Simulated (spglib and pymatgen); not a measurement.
Space group P2₁/c (No. 14); a = 6.183 Å, b = 12.586 Å, c = 9.235 Å, α = γ = 90.00°, β = 123.68°

```tsv
atom	site	symmetry	x	y	z
Rb	4e	1	0.7964	0.1738	0.0254
Mn	2d	-1	0.5000	0.0000	0.5000
P	4e	1	0.1547	0.4603	0.1238
S	4e	1	0.0339	0.9249	0.2597
S	4e	1	0.2782	0.3354	0.0475
S	4e	1	0.5512	0.0681	0.2532
```

Question: How many optical modes are there at Γ, of which symmetry, and which show in IR and Raman spectra?

Answer: Point group 2/m, 22 atoms in the primitive cell, 66 modes. Γ = 15Ag + 15Bg + 18Au + 18Bu. Acoustic: Au + 2Bu. IR active: 17Au + 16Bu. Raman active: 15Ag + 15Bg. Silent: none. (Labels as in phonopy's character tables, standard setting.)

Question: Can this crystal be polar, piezoelectric or chiral, and how many independent tensor components has it?

Answer: 
- Point group = 2/m
- Centre of inversion = yes
- Chiral (Sohncke) group = no
- Spontaneous polarisation = forbidden
- Dielectric tensor = 4 independent; non-zero ε11, ε22, ε33, ε13
- Piezoelectric tensor = all zero
- Elastic tensor = 13 independent; non-zero C11, C12, C13, C15, C22, C23, C25, C33, C35, C44, C46, C55, C66

(Cartesian frame: b along y, a along x; Voigt indices.)

Structure: Materials Project mp-559643, relaxed with DFT. (spglib and pymatgen; tolerance 0.01 Å.)
